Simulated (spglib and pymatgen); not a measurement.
# CrBr₂ structure problem

```cif
data_Br4Cr2
_chemical_formula_sum 'Cr2 Br4'
_space_group_name_H-M_alt 'C2/m'
_space_group_IT_number 12
_space_group_name_Hall '-C 2y'
_cell_length_a 7.48934
_cell_length_b 3.66211
_cell_length_c 6.50667
_cell_angle_alpha 90.000
_cell_angle_beta 96.414
_cell_angle_gamma 90.000
loop_
_space_group_symop_operation_xyz
  'x, y, z'
  '-x, -y, -z'
  '-x, y, -z'
  'x, -y, z'
  'x+1/2, y+1/2, z'
  '-x+1/2, -y+1/2, -z'
  '-x+1/2, y+1/2, -z'
  'x+1/2, -y+1/2, z'
loop_
_atom_site_label
_atom_site_type_symbol
_atom_site_symmetry_multiplicity
_atom_site_Wyckoff_symbol
_atom_site_fract_x
_atom_site_fract_y
_atom_site_fract_z
_atom_site_occupancy
Cr1 Cr 2 a 0.00000 0.00000 0.00000 1
Br1 Br 4 i 0.14577 0.50000 0.23323 1
```

List the strongest reflections for Cu Kα radiation (λ = 1.54184 Å).

Simulated powder pattern, Cu Kα, λ = 1.54184 Å (kinematic, ideal powder, no thermal factors, no anomalous dispersion; the 30 strongest lines at most, above 1 %, up to 2θ = 90°):

```json
[
 {"2θ (°)": "13.70", "d (Å)": "6.466", "I/Imax (%)": "57", "hkl": "(001)"},
 {"2θ (°)": "26.26", "d (Å)": "3.393", "I/Imax (%)": "100", "hkl": "(-2 0 1)"},
 {"2θ (°)": "27.14", "d (Å)": "3.286", "I/Imax (%)": "8.8", "hkl": "(110)"},
 {"2θ (°)": "27.59", "d (Å)": "3.233", "I/Imax (%)": "23", "hkl": "(002)"},
 {"2θ (°)": "28.99", "d (Å)": "3.080", "I/Imax (%)": "21", "hkl": "(201)"},
 {"2θ (°)": "29.89", "d (Å)": "2.989", "I/Imax (%)": "24", "hkl": "(-1 1 1)"},
 {"2θ (°)": "31.13", "d (Å)": "2.873", "I/Imax (%)": "89", "hkl": "(111)"},
 {"2θ (°)": "34.66", "d (Å)": "2.588", "I/Imax (%)": "18", "hkl": "(-2 0 2)"},
 {"2θ (°)": "38.07", "d (Å)": "2.364", "I/Imax (%)": "26", "hkl": "(-1 1 2)"},
 {"2θ (°)": "40.08", "d (Å)": "2.250", "I/Imax (%)": "46", "hkl": "(112)"},
 {"2θ (°)": "44.09", "d (Å)": "2.054", "I/Imax (%)": "46", "hkl": "(310)"},
 {"2θ (°)": "47.68", "d (Å)": "1.907", "I/Imax (%)": "15", "hkl": "(311)"},
 {"2θ (°)": "49.41", "d (Å)": "1.844", "I/Imax (%)": "34", "hkl": "(-1 1 3)"},
 {"2θ (°)": "49.80", "d (Å)": "1.831", "I/Imax (%)": "18", "hkl": "(020)"},
 {"2θ (°)": "50.39", "d (Å)": "1.811", "I/Imax (%)": "8.8", "hkl": "(-3 1 2)"},
 {"2θ (°)": "51.30", "d (Å)": "1.781", "I/Imax (%)": "16", "hkl": "(203)"},
 {"2θ (°)": "54.05", "d (Å)": "1.697", "I/Imax (%)": "9.0", "hkl": "(-4 0 2)"},
 {"2θ (°)": "56.97", "d (Å)": "1.616", "I/Imax (%)": "10", "hkl": "(004)"},
 {"2θ (°)": "57.16", "d (Å)": "1.611", "I/Imax (%)": "21", "hkl": "(-2 2 1)"},
 {"2θ (°)": "57.88", "d (Å)": "1.593", "I/Imax (%)": "5.8", "hkl": "(022)"},
 {"2θ (°)": "60.08", "d (Å)": "1.540", "I/Imax (%)": "9.3", "hkl": "(402)"},
 {"2θ (°)": "62.10", "d (Å)": "1.495", "I/Imax (%)": "6.1", "hkl": "(-2 2 2)"},
 {"2θ (°)": "68.03", "d (Å)": "1.378", "I/Imax (%)": "14", "hkl": "(-5 1 1)"},
 {"2θ (°)": "70.76", "d (Å)": "1.332", "I/Imax (%)": "12", "hkl": "(-3 1 4)"},
 {"2θ (°)": "74.30", "d (Å)": "1.277", "I/Imax (%)": "10", "hkl": "(223)"},
 {"2θ (°)": "76.55", "d (Å)": "1.245", "I/Imax (%)": "6.2", "hkl": "(-4 2 2)"},
 {"2θ (°)": "79.01", "d (Å)": "1.212", "I/Imax (%)": "7.7", "hkl": "(024)"},
 {"2θ (°)": "81.71", "d (Å)": "1.179", "I/Imax (%)": "7.6", "hkl": "(422)"},
 {"2θ (°)": "87.92", "d (Å)": "1.111", "I/Imax (%)": "5.9", "hkl": "(513)"},
 {"2θ (°)": "89.47", "d (Å)": "1.095", "I/Imax (%)": "5.9", "hkl": "(330)"}
]
```

Coordinates from mp-567624 of the Materials Project (computed, not measured). (spglib and pymatgen; tolerance 0.01 Å.)
